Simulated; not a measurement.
Breaking a bond: SMILES CC[O][V](=[O])([O]CC)[O]CC. The V1–O19 bond (V1 also carries O, O, O; O19 carries C) is pulled apart rigidly from the PBE0/def2-SVP optimised geometry.

UKS-PBE0 = unrestricted PBE0/def2-SVP; RKS-PBE0 = restricted PBE0/def2-SVP; UKS-B3LYP = unrestricted B3LYP/def2-SVP run with an electronic-structure code; RKS-B3LYP = restricted B3LYP/def2-SVP; UKS-PBE = unrestricted PBE/def2-SVP run with an electronic-structure code; RKS-PBE = restricted PBE/def2-SVP.

Scanned distances (Å): 1.44, 1.55, 1.63, 1.71, 1.75, 1.80, 1.85, 1.97, 2.11, 2.33, 2.54, 2.89, 3.22, 3.62, 4.33, 5.03.

Problem. Where does the unrestricted solution first break spin symmetry (<S²> of 0.01 or more)?

Solution. UKS-PBE0: between 2.33 and 2.54 Å; UKS-B3LYP: between 2.33 and 2.54 Å; UKS-PBE: between 2.54 and 2.89 Å.

```
R / Å  <S²> UKS-PBE0  E(RKS-PBE0) − E(UKS-PBE0) / kJ/mol  <S²> UKS-B3LYP  E(RKS-B3LYP) − E(UKS-B3LYP) / kJ/mol  <S²> UKS-PBE  E(RKS-PBE) − E(UKS-PBE) / kJ/mol
-----  -------------  ----------------------------------  --------------  ------------------------------------  ------------  --------------------------------
1.44            0.00                                 0.0            0.00                                   0.0          0.00                               0.0
1.55            0.00                                 0.0            0.00                                   0.0          0.00                               0.0
1.63            0.00                                 0.0            0.00                                   0.0          0.00                               0.0
1.71            0.00                                 0.0            0.00                                   0.0          0.00                               0.0
1.75            0.00                                 0.0            0.00                                   0.0          0.00                               0.0
1.80            0.00                                 0.0            0.00                                   0.0          0.00                               0.0
1.85            0.00                                 0.0            0.00                                   0.0          0.00                               0.0
1.97            0.00                                 0.0            0.00                                   0.0          0.00                               0.0
2.11            0.00                                 0.0            0.00                                   0.0          0.00                               0.0
2.33            0.00                                 0.0            0.00                                   0.0          0.00                               0.0
2.54            0.32                                 5.4            0.20                                   1.9          0.00                               0.0
2.89            0.71                                43.8            0.62                                  30.2          0.23                               2.1
3.22            0.89                                83.6            0.81                                  62.5          0.52                              13.5
3.62            0.98                               124.9            0.93                                  97.0          0.69                              29.4
4.33            1.01                               172.7            1.00                                 139.5          0.83                              49.7
5.03            1.01                               195.7            1.01                                 160.8          0.87                              59.9
```
